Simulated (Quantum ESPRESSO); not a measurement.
Field gradients of BeSe from the PAW reconstruction of the field gradient on a scalar-relativistic PBE ground state (a modified build of Quantum ESPRESSO, JTH datasets), 20 Ha, k-mesh 8×8×8 through Γ:

```yaml
crystal:
  lattice:
    - [0.00000, 2.63565, 2.55813]
    - [2.55813, 0.00000, 2.55813]
    - [2.55813, 2.63565, 0.00000]
  atoms:
    - { symbol: Be, position: [0.00000, 0.00000, 0.00000] }
    - { symbol: Se, position: [0.25000, 0.25000, 0.25000] }
```
The cell was made here from a computed Materials Project entry: strained by +2 % along the cube axis and by -1 % across it, atoms relaxed (PBE without dispersion, pw.x of Quantum ESPRESSO, symmetry kept). The parent is BeSe in F-43m; whether this form has been observed was not checked. Stability against distortions was not tested.

Vzz is the sum of three terms, each taken along its main axis: the smooth valence density, the ions (nucleus and frozen core) with the augmentation charges of all other spheres, and the all-electron minus smooth density in the atom's own sphere. The split hangs on the datasets.  Cores are frozen. Se had no test against all-electron runs.

```tsv
site	smooth valence density	ions and other spheres	own sphere	Vzz (a.u.)
Se (atom 2)	0.000	0.003	___	___
```

What belongs in the gaps?


- Se (atom 2), own sphere: 0.133
- Se (atom 2), Vzz (a.u.): 0.136
